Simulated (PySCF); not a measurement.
disilanyl(trifluoro)silane (F₃H₅Si₃), SMILES F[Si](F)(F)[SiH2][SiH3]. Heavy atoms are numbered as in [SiH3:1][SiH2:2][Si:3]([F:4])([F:5])[F:6]. Hydrogens are named by the atom that carries them.

Geometry optimised at PBE0-D3(BJ)/def2-SVP. The values are those of a single conformer.

All values below come from PBE0/pcSseg-1 (PySCF).

GIAO shieldings, no solvent; atoms alike by connectivity are averaged. δ = σ(ref) − σ: ²⁹Si against TMS (σ = 352.7 ppm); ¹⁹F against CFCl3 (σ = 167.2 ppm); ¹H against TMS (σ = 31.56 ppm), references at their B3LYP-D3(BJ)/def2-TZVP geometries, non-relativistic.

```
atoms       nucleus  count  δ (ppm)
----------  -------  -----  -------
Si3            ²⁹Si      1    -34.6
Si1 (SiH3)     ²⁹Si      1   -106.4
Si2 (SiH2)     ²⁹Si      1      ___
F4              ¹⁹F      3      ___
H on Si1         ¹H      3      ___
H on Si2         ¹H      2     3.63
```

Question: What belongs in the gaps? (Estimate from the structure and the level; the computed values follow.)

Answer: 
- H on Si1, δ (ppm): 4.01
- Si2 (SiH2), δ (ppm): -123.7
- F4, δ (ppm): -123.2
